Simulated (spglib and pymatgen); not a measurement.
```cif
data_Cl24K8Li4Lu4
_chemical_formula_sum 'K8 Li4 Lu4 Cl24'
_space_group_name_H-M_alt 'Fm-3m'
_space_group_IT_number 225
_space_group_name_Hall '-F 4 2 3'
_cell_length_a 10.28060
_cell_length_b 10.28060
_cell_length_c 10.28060
_cell_angle_alpha 90.000
_cell_angle_beta 90.000
_cell_angle_gamma 90.000
loop_
_atom_site_label
_atom_site_type_symbol
_atom_site_symmetry_multiplicity
_atom_site_Wyckoff_symbol
_atom_site_fract_x
_atom_site_fract_y
_atom_site_fract_z
_atom_site_occupancy
K1 K 8 c 0.25000 0.25000 0.25000 1
Li1 Li 4 b 0.50000 0.50000 0.50000 1
Lu1 Lu 4 a 0.00000 0.00000 0.00000 1
Cl1 Cl 24 e 0.00000 0.00000 0.25005 1
```

Compute the powder pattern for Cu Kα radiation (λ = 1.54184 Å).

Simulated powder pattern, Cu Kα, λ = 1.54184 Å (kinematic, ideal powder, no thermal factors, no anomalous dispersion; the 30 strongest lines at most, above 1 %, up to 2θ = 90°):

| 2θ (°) | d (Å) | I/Imax (%) | hkl |
|---|---|---|---|
| 14.93 | 5.936 | 100 | (111) |
| 17.25 | 5.140 | 57 | (200) |
| 24.49 | 3.635 | 61 | (220) |
| 28.80 | 3.100 | 66 | (311) |
| 30.11 | 2.968 | 10 | (222) |
| 34.91 | 2.570 | 78 | (400) |
| 38.16 | 2.359 | 32 | (331) |
| 39.19 | 2.299 | 30 | (420) |
| 43.11 | 2.099 | 29 | (422) |
| 45.87 | 1.979 | 26 | (511)+(333) |
| 50.20 | 1.817 | 51 | (440) |
| 52.67 | 1.738 | 26 | (531) |
| 53.48 | 1.713 | 16 | (442)+(600) |
| 56.62 | 1.626 | 13 | (620) |
| 58.91 | 1.568 | 9.3 | (533) |
| 59.66 | 1.550 | 1.8 | (622) |
| 62.60 | 1.484 | 17 | (444) |
| 64.76 | 1.440 | 14 | (711)+(551) |
| 65.47 | 1.426 | 7.0 | (640) |
| 68.27 | 1.374 | 15 | (642) |
| 70.34 | 1.338 | 17 | (731)+(553) |
| 73.73 | 1.285 | 7.8 | (800) |
| 75.73 | 1.256 | 4.5 | (733) |
| 76.39 | 1.247 | 9.1 | (644)+(820) |
| 79.03 | 1.212 | 7.2 | (822)+(660) |
| 80.99 | 1.187 | 8.9 | (751)+(555) |
| 84.24 | 1.149 | 22 | (840) |
| 86.18 | 1.128 | 10 | (753)+(911) |
| 86.83 | 1.122 | 6.9 | (842) |
| 89.41 | 1.096 | 3.7 | (664) |

The structure is the DFT-relaxed one (GGA, GGA+U or r2SCAN) of Materials Project entry mp-1111126. Analysis: spglib and pymatgen, 0.01 Å.
